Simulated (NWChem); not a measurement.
A series in which one site is exchanged, each optimised at PBE0/def2-SVP with NWChem, gas phase unless a solvent is named. All stand in one matching conformer (torsions within 35°), which need not be the lowest. For some, no frequency run checked for a minimum. def2 effective core potentials on In; no spin-orbit coupling.

A: [GaH2][N]=C=O (CH$_{2}$GaNO; site = Ga)
B: O=C=[N][AlH2] (CH2AlNO; site = Al)
C: O=C=[N][InH2] (CH$_{2}$InNO; site = In)
D: BN=C=O (CH$_{2}$BNO; site = B)

| quantity | A | B | C | D |
|---|---|---|---|---|
| dipole (D), PBE0/def2-SVP | 2.80 | 1.93 | 4.15 | (withheld) |
| orbital gap (eV), PBE0/def2-SVP | 6.15 | 6.57 | 5.59 | (withheld) |
| vertical ionisation energy, ΔSCF, PBE/def2-SVP (eV) | 9.88 | 9.99 | 9.53 | (withheld) |
| vertical ionisation energy, ΔSCF, CAM-B3LYP/def2-SVP (eV) | 10.41 | 10.62 | 10.00 | (withheld) |
| static polarisability, CAM-B3LYP/def2-SVPD (bohr³) | 50.2 | 48.8 | 57.5 | (withheld) |

Some entries are withheld; supply them.


- dipole (D), PBE0/def2-SVP, D: 0.89
- orbital gap (eV), PBE0/def2-SVP, D: 6.33
- vertical ionisation energy, ΔSCF, PBE/def2-SVP (eV), D: 10.34
- vertical ionisation energy, ΔSCF, CAM-B3LYP/def2-SVP (eV), D: 10.77
- static polarisability, CAM-B3LYP/def2-SVPD (bohr³), D: 38.3
